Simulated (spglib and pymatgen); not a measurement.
# Sr$_{3}$Sn$_{4}$Bi in I4/mcm

```cif
data_Bi4Sn16Sr12
_chemical_formula_sum 'Sr12 Sn16 Bi4'
_space_group_name_H-M_alt 'I4/mcm'
_space_group_IT_number 140
_space_group_name_Hall '-I 4 2c'
_cell_length_a 8.99903
_cell_length_b 8.99903
_cell_length_c 12.86647
_cell_angle_alpha 90.000
_cell_angle_beta 90.000
_cell_angle_gamma 90.000
loop_
_atom_site_label
_atom_site_type_symbol
_atom_site_symmetry_multiplicity
_atom_site_Wyckoff_symbol
_atom_site_fract_x
_atom_site_fract_y
_atom_site_fract_z
_atom_site_occupancy
Sr1 Sr 4 a 0.00000 0.00000 0.25000 1
Sr2 Sr 8 h 0.16312 0.33688 0.00000 1
Sn1 Sn 16 l 0.35603 0.14397 0.19270 1
Bi1 Bi 4 c 0.00000 0.00000 0.00000 1
```

Task: Do the factor-group analysis of the Γ-point phonons.

Result: Point group 4/mmm, 16 atoms in the primitive cell, 48 modes. Γ = 3A1g + 3A2g + 2B1g + 3B2g + 5Eg + 2A1u + 5A2u + 3B1u + B2u + 8Eu. Acoustic: A2u + Eu. IR active: 4A2u + 7Eu. Raman active: 3A1g + 2B1g + 3B2g + 5Eg. Silent: 3A2g + 2A1u + 3B1u + B2u. (Labels as in phonopy's character tables, standard setting.)

The structure is the DFT-relaxed one (GGA, GGA+U or r2SCAN) of Materials Project entry mp-1208727. By spglib and pymatgen, symprec 0.01 Å.
